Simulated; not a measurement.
# GaF (built on the sites of a database entry of TlF): phonons and vibrational spectra, part 2 of 3

How does GaF (built on the sites of a database entry of TlF) vibrate, and is this structure a minimum?

DFT LDA, scalar-relativistic, plane waves, PAW.

So far: The structure; Relaxation.

The structure was built from a prototype and need not be the compound's stable phase.

## (3) Tight relaxation

Phonons need a cell at rest on their own settings, so the relaxation is repeated with tight tolerances on forces and stress, using the mesh and the filling of the phonon run that follows.

Input file input.yaml:

```yaml
crystal:
  lattice:
    - [-1.7828746739, 1.7828746739, 2.5245585711]
    - [1.7828746739, -1.7828746739, 2.5245585711]
    - [1.7828746739, 1.7828746739, -2.5245585711]
  atoms:
    - { symbol: Ga, position: [0.0, 0.0, 0.0] }
    - { symbol: F, position: [0.5, 0.5, 0.0] }
kpoints:
  mp_grid: { grid: [16, 16, 16] }
hamiltonian:
  xc: lda
scf:
  occupations: { method: fixed }
output:
  forces: true
  stress: true
  eigenvalues: true
relax:
  adjacent_minimum: "off"
  f_tol: 0.001
  max_steps: 60
  cell: { stress_tol: 0.01 }
```

The run is started by

```sh
dft run input.yaml --threads 4 --pin off --max-ram 7168MiB --backend cpu --events-out ev --progress --plain --runs-dir out
```

Numbers of over 12 decimals in the logs are rounded to 6 here.

Output:

```text
[...]
Crystal: 2 atoms, lattice volume = 32.099 Å³
Basis set: ecut = 420 eV, 609 PW (Γ)
Bands: 14, of which v1, the nominal top of the filled ones, is band 10 counted from 1 (9 counted from 0)
Symmetry: 16 space group operations
[...]
k-points: 349 of 4096
[...]
k-point 348: bands = [... 6 lower, -0.3402, 0.7826, 0.7826, 3.0877, 8.9847, 12.0971, 12.0971, 12.8279]
--- Relaxed structure (4 steps of the walk, 4 accepted, 1 SCFs on fresh bases) ---
[...]
cell:  # Å, volume = 32.1026 Å³
    - [-1.783558, 1.783558, 2.522930]
    - [1.783558, -1.783558, 2.522930]
    - [1.783558, 1.783558, -2.522930]
  atoms:
    - { symbol: Ga, position: [0, 0, 0] }
    - { symbol: F, position: [0.500000, 0.500000, 0] }
[key lines of the parts left out:]
SCF converged after 6 iterations
Free energy (F): -4500.552417 eV
Fermi energy:    5.591510 eV
P = ⅓ Tr σ = 0.0002 GPa (0.002 kbar)
```

The job ended after 11 s (4 threads of Arm Neoverse V1, shared host; peak memory 0.44 GiB; 41 s of CPU time).

Little changed from the start: no atom moved by 0.005 Å and no cell edge by 0.1 %.

Numbers from this step:

```
pressure           : 1.71e-4 GPa
gap on the k-mesh  : 0.7903 eV
direct gap on mesh : 0.7903 eV
```

The forces vanish by symmetry and the pressure is 0.000 GPa, within the tolerances set. The cell now holds 16.05 Å³/atom. Within 0.01 Å the structure now has space group Fm-3m, not the I4/mmm of the start.

## (4) Modes at Γ

The zone centre comes first: it holds the modes that light can see, as far as symmetry allows. The response to a homogeneous field gives the Born charges and the dielectric tensor, and its change with displacement the Raman tensors.

input.yaml, the sections that differ from step 3:

```yaml
crystal:
  lattice:
    - [-1.7835583772, 1.7835583772, 2.5229296569]
    - [1.7835583772, -1.7835583772, 2.5229296569]
    - [1.7835583772, 1.7835583772, -2.5229296569]
  atoms:
    - { symbol: Ga, position: [0.0, 0.0, 0.0] }
    - { symbol: F, position: [0.5, 0.5, 0.0] }
output:
  eigenvalues: true
phonons:
  method: dfpt
  dielectric: true
  rigid_motions: translations
  raman: true
# kpoints, hamiltonian, scf: as in step 3
# relax: removed
```

Output:

```text
Engine: dft, aarch64-unknown-linux-gnu
Pseudopotentials: kind: paw
Pseudopotential: Ga, paw, valence charge 13, recommended cutoff 420 eV (normal), Ga.paw
Pseudopotential: F, paw, valence charge 7, recommended cutoff 420 eV (normal), F.paw
Functional definition: SPW92
  exchange = slater_x
  correlation = pw_c
Crystal: 2 atoms, lattice volume = 32.103 Å³
Basis set: ecut = 420 eV, 609 PW (Γ), exchange–correlation on 48×48×48 points (8 copies of the dense FFT grid, shifted against one another)
Bands: 14, of which v1, the nominal top of the filled ones, is band 10 counted from 1 (9 counted from 0)
Symmetry: 16 space group operations
k-points: 1098 of 4096 (irreducible under 2 space group operations, time reversal used)
Non-local potential: Ga, projectors of the file, l = 0: 2, l = 1: 2, l = 2: 3, l = 3: 1
Non-local potential: F, projectors of the file, l = 0: 2, l = 1: 2, l = 2: 1
PAW form: soft (Blöchl's): semilocal exchange-correlation on the pseudo side does not see the compensation charge
PAW frozen core: Ga, regenerated for the run's functional, and the local potential with it (the file was generated under x = pbe(κ = 0.804, μ = 0.219515), c = pbe(β = 0.066725))
PAW frozen core: F, regenerated for the run's functional, and the local potential with it (the file was generated under x = pbe(κ = 0.804, μ = 0.219515), c = pbe(β = 0.066725))
PAW one-centre angular grid: Ga, 590 points (default); XC on 64 Gauss nodes
PAW one-centre angular grid: F, 110 points (default); XC on 64 Gauss nodes
Initial density: superposition of atomic densities (neutral atoms: chi_scale 0, normalization atom), corrected by the library's trained network
Initial wavefunctions: pseudopotential atomic-orbital guess
Functional: x = slater, c = lda
SCF iter   1: F=—  HF=-4500.558593 eV  |F-HF|=—  |Δ(HF+E_count)|=         —  Δρ=1.07e-2  dr2=2.35e-2  ethr=1.77e-3  ⟨swp⟩=4.2  Hψ=70567  notcnv=0  defer=1448
preconditioner: auto → none  [insulator: Δε(μ)=0.695 eV  Ē_g=17.376 eV  n_scr=14 (ndim 8)  ℏωp=29.3 eV  f_vac=0.007  ε∞_Penn≈3.8]
SCF iter   2: F=—  HF=-4500.555984 eV  |F-HF|=—  |Δ(HF+E_count)|=   2.61e-3  Δρ=7.72e-3  dr2=1.36e-2  ethr=1.18e-4  ⟨swp⟩=2.0  Hψ=37374  notcnv=0  defer=2141
SCF iter   3: F=—  HF=-4500.552421 eV  |F-HF|=—  |Δ(HF+E_count)|=   3.56e-3  Δρ=1.23e-3  dr2=2.51e-4  ethr=6.80e-5  ⟨swp⟩=2.0  Hψ=27235  notcnv=0  defer=1971
SCF iter   4: F=—  HF=-4500.552414 eV  |F-HF|=—  |Δ(HF+E_count)|=   6.56e-6  Δρ=3.06e-4  dr2=1.43e-5  ethr=1.26e-6  ⟨swp⟩=2.2  Hψ=26201  notcnv=0  defer=1566
SCF iter   5: F=—  HF=-4500.552419 eV  |F-HF|=—  |Δ(HF+E_count)|=   4.30e-6  Δρ=6.04e-5  dr2=7.14e-7  ethr=7.14e-8  ⟨swp⟩=2.0  Hψ=24287  notcnv=0
[...]
k-point 1097: bands = [... 6 lower, -0.3402, 0.7826, 0.7826, 3.0877, 8.9847, 12.0971, 12.0971, 12.8279]
Formed ahead of the stop:
  ε∞ (high-frequency dielectric tensor):
        8.600278     0.000000    -0.000000
        0.000000     8.600278    -0.000000
       -0.000000    -0.000000     8.596817
  Born effective charges Z* (e; rows j = field, columns β = displacement):
    site 0:
         1.92177    0.00000   -0.00000
         0.00000    1.92177   -0.00000
        -0.00000   -0.00000    1.91938
    site 1:
        -1.92177    0.00000    0.00000
         0.00000   -1.92177    0.00000
[...]
--- Phonons (Γ-DFPT): 4 representative perturbations + reference, on 1098 of 4096 k-points (Σ response iterations 14) ---
  k mesh reduced under 2 symmetry operations, with k and −k counted as one. Each operation leaves every solved perturbation unchanged. A smaller set is not considered because the run solves the response to a homogeneous field
  ASR residual: 4.411e-4 → 0.000e0 eV/Å²; symmetrization residual: 3.670e-6 eV/Å²
  ASR residual per site (eV/Å²): 9.03e-5 4.41e-4
  Γ frequencies (cm⁻¹): -93.21 -93.21 -93.12 0.00 0.00 0.00
  ε∞ (high-frequency dielectric tensor):
[...]
softest optical mode at Γ: -93.21 cm⁻¹; the repairs (sum rule, projections) moved no ω² at Γ by more than (2.57 cm⁻¹)²
  Born effective charges Z* (e; rows j = field, columns β = displacement):
    site 0:
[...]
site 1:
[...]
Z* charge neutrality: 9.532e-4 e pre-enforcement
  solved inside a basis spanned on kpoints, on 18×18×20 k-points transformed towards the longest dipole: ε∞ is read to err by 2.5e-2, Z* by 1.4e-2 e (field_mesh: kpoints solves on kpoints); Z* is corrected for what the basis lacks
  optical modes at Γ without the LO–TO term, one row a degenerate level:
      ω (cm⁻¹)  modes    IR ((D/Å)²/amu)
[...]
optical modes at Γ + LO–TO along q̂ = [1.0000, 0.0000, 0.0000]:
      ω (cm⁻¹)  modes    IR ((D/Å)²/amu)
[...]
optical modes at Γ + LO–TO along q̂ = [0.0000, 1.0000, 0.0000]:
      ω (cm⁻¹)  modes    IR ((D/Å)²/amu)
[...]
-93.12      1             5.6927
        188.15      1             5.7069
  optical modes at Γ + LO–TO along q̂ = [0.0000, 0.0000, 1.0000]:
      ω (cm⁻¹)  modes    IR ((D/Å)²/amu)
        -93.21      2            11.4137
        187.94      1             5.6927
Error: memory limit exceeded: the `dfpt response` phase needs 7.07 GiB against the run's memory maximum of 7.00 GiB; largest carriers: field second order 3.27 GiB, field directions in a basis 2.07 GiB, field second order work 0.54 GiB, unmodelled-tail allowance 0.36 GiB, scf state 0.35 GiB; wavefunction blocks cannot be spilled: a `phonons` calculation is not among those that spill (`scf`, `evaluate`, and `md` and `relax` at a fixed cell)
with nothing else changed it takes a maximum of at least 7.07 GiB, with nothing to spare, and 7.78 GiB leaves up to a tenth: --max-ram 7.78GiB where that set the maximum, else more of the term that did, and with no share typed, where 7.78 GiB is over 0.88 of the host's memory or its container's limit, a share of 0.88 or more that holds the maximum too (--max-ram-frac F), where one does; The budget is ten elevenths of [...]
The harmonic force constants that this run solved are whole in <dir>
[key lines of the parts left out:]
SCF converged after 7 iterations
Free energy (F): -4500.552418 eV
Fermi energy:    5.591507 eV
```

Elapsed: 2.8 min, on 4 threads; peak memory 3.3 GiB.

The run ended with an error after its SCF cycle had converged; no result of it is taken.

The program's message: “memory limit exceeded: the `dfpt response` phase needs 7.07 GiB against the run's memory maximum of 7.00 GiB; largest carriers: field second order 3.27 GiB, field directions in a basis 2.07 GiB, field …”

## (5) Linear response at the zone centre

The zone centre comes first: it holds the modes that light can see, as far as symmetry allows. The response to a homogeneous field gives the Born charges and the dielectric tensor.

Edit input.yaml of step 4 so:

```diff
@@ -20,2 +20 @@
   rigid_motions: translations
-  raman: true
```

Output:

```text
[...]
Crystal: 2 atoms, lattice volume = 32.103 Å³
Basis set: ecut = 420 eV, 609 PW (Γ), exchange–correlation on 48×48×48 points (8 copies of the dense FFT grid, shifted against one another)
Bands: 14, of which v1, the nominal top of the filled ones, is band 10 counted from 1 (9 counted from 0)
Symmetry: 16 space group operations
k-points: 1098 of 4096 (irreducible under 2 space group operations, time reversal used)
[...]
optical modes at Γ + LO–TO along q̂ = [1.0000, 0.0000, 0.0000]:
      ω (cm⁻¹)  modes    IR ((D/Å)²/amu)
[...]
optical modes at Γ + LO–TO along q̂ = [0.0000, 1.0000, 0.0000]:
      ω (cm⁻¹)  modes    IR ((D/Å)²/amu)
[...]
-93.12      1             5.6903
        188.09      1             5.7045
  optical modes at Γ + LO–TO along q̂ = [0.0000, 0.0000, 1.0000]:
      ω (cm⁻¹)  modes    IR ((D/Å)²/amu)
        -93.21      2            11.4089
        187.89      1             5.6903
[key lines of the parts left out:]
SCF converged after 7 iterations
Free energy (F): -4500.552418 eV
Fermi energy:    5.591507 eV
```

Wall time 2.7 min (4 threads); peak memory 3.3 GiB.

Numbers from this step:

| Property | Result |
| --- | --- |
| sum-rule residual before enforcement | 4.41e-4 eV/Å² |
| miss of the charge sum rule | 5.62e-4 e |
| estimated error of the dielectric tensor | 0.02575 |
| estimated error of the Born charges | 0.01406 e |
| point group | 4/mmm |
| highest optical mode at the zone centre (no LO-TO term) | -93.12 cm⁻¹ |
| lowest optical zone-centre mode | -93.21 cm⁻¹ |
| mean high-frequency dielectric constant | 8.600 |
| largest Born charge (third of the trace) | 1.921 e |
| top of the zone-centre spectrum with the field | 188.1 cm⁻¹ |

Before it was imposed, the acoustic sum rule was missed by 4.4e-4 eV/Å² and the charge sum rule by 5.6e-4 e. Small misses are needed for a sound result but don't prove that mesh and cutoff are converged. The lowest optical mode is imaginary, 93.2i cm⁻¹, so the energy falls along it.

The log warns of the k mesh: “the force constants stand on the 16×16×16 k-mesh, whose period is 12.66 times the interband length at k = (0.0000, -0.5000, 0.0000), direct gap 0.790 eV, under 14: take them and everything formed from them as unconverged”.

(Part 2 of 3 ends here.)

[Logs are printed without paths, hosts, clocks, repeated set-up lines and the standing remarks that a program may print on its own settings, such as how far it seeks lower states.]

[Hosts, paths, dates, database ids (printed as entryN), source tags and the programs' standing remarks are cut or masked in the printed files.]
